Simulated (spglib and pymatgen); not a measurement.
```
CELL_PARAMETERS angstrom
      0.00000     5.37989     5.37989
      5.37989     0.00000     5.37989
      5.37989     5.37989     0.00000
ATOMIC_POSITIONS crystal
  Rb 0.75000 0.75000 0.75000
  Rb 0.25000 0.25000 0.25000
  Ag 0.50000 0.50000 0.50000
  Sb 0.00000 0.00000 0.00000
  Cl 0.75267 0.24733 0.24733
  Cl 0.24733 0.75267 0.75267
  Cl 0.24733 0.75267 0.24733
  Cl 0.75267 0.24733 0.75267
  Cl 0.24733 0.24733 0.75267
  Cl 0.75267 0.75267 0.24733
```

Problem. Write the same structure as an XYZ file.

Solution. 
```xyz
10
Lattice="0.0000 5.3799 5.3799 5.3799 0.0000 5.3799 5.3799 5.3799 0.0000" Properties=species:S:1:pos:R:3 pbc="T T T"
Rb     8.0698     8.0698     8.0698
Rb     2.6899     2.6899     2.6899
Ag     5.3799     5.3799     5.3799
Sb     0.0000     0.0000     0.0000
Cl     2.6612     5.3799     5.3799
Cl     8.0986     5.3799     5.3799
Cl     5.3799     2.6612     5.3799
Cl     5.3799     8.0986     5.3799
Cl     5.3799     5.3799     2.6612
Cl     5.3799     5.3799     8.0986
```

The structure is the DFT-relaxed one (GGA, GGA+U or r2SCAN) of Materials Project entry mp-1110803. By spglib and pymatgen, symprec 0.01 Å.
